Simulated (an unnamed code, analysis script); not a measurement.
## CrCl3: anisotropy, cost against accuracy: cost of one run

unnamed code; unnamed-code DFT, two collinear spin channels, from typed moments; PBEsol+U, PAW set soft_1; PAW set soft_1. The cell holds 8 atoms.

File input.yaml:

```yaml
crystal:
  lattice:
    - [2.9980550308, 1.7309278791, 5.9617363935]
    - [-2.9980550308, 1.7309278791, 5.9617363935]
    - [0.0, -3.4618557582, 5.9617363935]
  atoms:
    - { symbol: Cr, position: [0.33346941, 0.33346941, 0.33346941], spin: 3.0 }
    - { symbol: Cr, position: [0.66653059, 0.66653059, 0.66653059], spin: -3.0 }
    - { symbol: Cl, position: [0.7189922, 0.07437532, 0.43065408] }
    - { symbol: Cl, position: [0.92562468, 0.56934592, 0.2810078] }
    - { symbol: Cl, position: [0.07437532, 0.43065408, 0.7189922] }
    - { symbol: Cl, position: [0.56934592, 0.2810078, 0.92562468] }
    - { symbol: Cl, position: [0.2810078, 0.92562468, 0.56934592] }
    - { symbol: Cl, position: [0.43065408, 0.7189922, 0.07437532] }
magnetization:
  spin_polarized: true
kpoints:
  mp_grid: { grid: [4, 4, 4] }
hamiltonian:
  xc: pbesol
  hubbard:
    projectors: ortho-atomic
    sites: [{ species: Cr, l: d, u_eff: 3.5 }]
  pseudopotentials: { kind: paw, paw: { folder: soft_1 }, xc_functional: pbe }
scf:
  occupations: { method: fermi_dirac, width: 0.05 }
  max_iter: 120
  convergence: { dr2_threshold: 1.0e-08 }
```

Command:

```console
$ dft run input.yaml --threads 1 --pin off --max-ram 2560MiB --backend cpu --events-out ev --progress --plain --runs-dir out
```

The cutoff in use is 420 eV. For reference, a run of the same kind (8 atoms, 14 k-points, 86 bands, 3,601 plane waves and two-component spinors; 21 SCF cycles) took 2.4 min and 1.1 GiB on the same hardware.

In doubt: warnings of the run leave room for a lower electronic state (in some of the runs), so energies may not be the lowest and differences between runs may mislead.

**Question.** How long does this run take on 1 thread of Arm Neoverse V2, shared host, and how much memory does it need?

A cutoff of 420 eV is a sphere of radius 10.5 Å⁻¹, so a cell of 186 Å³ holds about V·G³/6π² = 3,628 plane waves. Symmetry cuts the 4×4×4 mesh from 64 to 14 points. The run has 14 k-points, 46 bands, 3,601 plane waves and two spins. Taking the work of a cycle as k-points × spins × bands × plane waves, that is 0.53 times the reference, or 77 s at the reference's 21 cycles. The run needed as many. One copy of the wavefunctions takes 0.069 GiB at 16 bytes a coefficient, against 0.13 GiB in the reference; grids, projectors and work arrays come on top. Measured: about 35 s, with a peak of 0.52 GiB. The run was quicker than this simple count says.

[Logs and program files are shortened in this print: banners, set-up blocks, solver, clock and traceback lines can be left out without a mark of their own.]

[Logs are printed without paths, hosts, clocks, repeated set-up lines and the standing remarks that a program may print on its own settings, such as how far it seeks lower states.]

[Hosts, paths, dates, database ids (printed as entryN), source tags and the programs' standing remarks are cut or masked in the printed files.]
